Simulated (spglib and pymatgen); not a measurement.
An unreduced description of a crystal follows.

```
CELL_PARAMETERS angstrom
     -0.11720     5.91409     3.49284
    -11.15475    -8.44912     0.42124
     13.16537     4.70991     2.94725
ATOMIC_POSITIONS crystal
  Ba 0.87114 0.10041 0.51421
  Ba 0.33374 0.08181 0.99561
  O  0.34784 0.07951 0.18841
  O  0.80084 0.53741 0.65091
  O  0.85704 0.10271 0.32141
  O  0.73964 0.47031 0.38411
  O  0.12174 0.40111 0.20771
  O  0.47734 0.80531 0.59131
  O  0.90734 0.18671 0.20771
  O  0.71924 0.96611 0.87991
  O  0.08314 0.78111 0.30211
  O  0.22174 0.54971 0.59131
  O  0.46524 0.71191 0.12571
  O  0.73804 0.46971 0.18841
  O  0.20024 0.93681 0.65091
  O  0.98314 0.63251 0.91851
  O  0.72754 0.37691 0.91851
  O  0.40404 0.64481 0.85891
  O  0.48564 0.21611 0.62991
  O  0.29754 0.99551 0.30211
  O  0.00464 0.24541 0.85891
  O  0.46684 0.71251 0.32141
  Si 0.95024 0.34771 0.45031
  Si 0.25464 0.83451 0.05951
  Si 0.87704 0.45691 0.05951
  Si 0.86484 0.25941 0.17321
  Si 0.34004 0.92281 0.33661
  Si 0.32784 0.72531 0.45031
  Y  0.81954 0.83451 0.59741
  Y  0.38534 0.34771 0.91241
  Y  0.68714 0.64951 0.91241
  Y  0.51774 0.53271 0.59741
```

Task: Reduce this cell to its standard setting and name the space group.

Result: Monoclinic, point group 2/m, Pearson symbol mP32; the primitive cell holds 32 atoms. Sites, in one of the equivalent choices of origin:

Space group P2₁/m (No. 11); a = 5.4195 Å, b = 12.1985 Å, c = 6.8695 Å, α = γ = 90.00°, β = 106.52°

```
atom  site  symmetry       x       y       z
----  ----  --------  ------  ------  ------
Ba      2e         m  0.2407  0.2500  0.9813
Y       4f         1  0.8425  0.0991  0.3162
Si      4f         1  0.3046  0.5612  0.2134
Si      2e         m  0.4183  0.2500  0.5124
O       4f         1  0.1040  0.5503  0.3519
O       4f         1  0.4528  0.1428  0.6621
O       4f         1  0.1636  0.6222  0.0029
O       4f         1  0.4335  0.0549  0.1905
O       2e         m  0.6292  0.2500  0.3872
O       2e         m  0.1250  0.2500  0.3668
```

Structure: Materials Project mp-560478, relaxed with DFT. Analysis: spglib and pymatgen, 0.01 Å.
